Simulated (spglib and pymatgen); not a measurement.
Ba₂Ho(CuO₂)₃: tetragonal, a = 3.8810 Å, b = 3.8810 Å, c = 12.1272 Å, α = 90.00°, β = 90.00°, γ = 90.00°.

Task: Give the spacings of the planes (3 -2 -1) and (3 3 -1) and the angle between them.

Result: d(3 -2 -1) = 1.072 Å, d(3 3 -1) = 0.912 Å, angle between normals 78.4°; both lie in the zone [103].

Task: Give the spacings of the planes (001) and (3 -2 2) and the angle between them.

Result: d(001) = 12.127 Å, d(3 -2 2) = 1.060 Å, angle between normals 79.9°; both lie in the zone [230].

Task: Compute d for (023) and (2 1 -2) and their interplanar angle.

Result: d(023) = 1.749 Å, d(2 1 -2) = 1.669 Å, angle between normals 74.4°; both lie in the zone [-7 6 -4].

The structure is the DFT-relaxed one (GGA, GGA+U or r2SCAN) of Materials Project entry mp-616166. By spglib and pymatgen, symprec 0.01 Å.
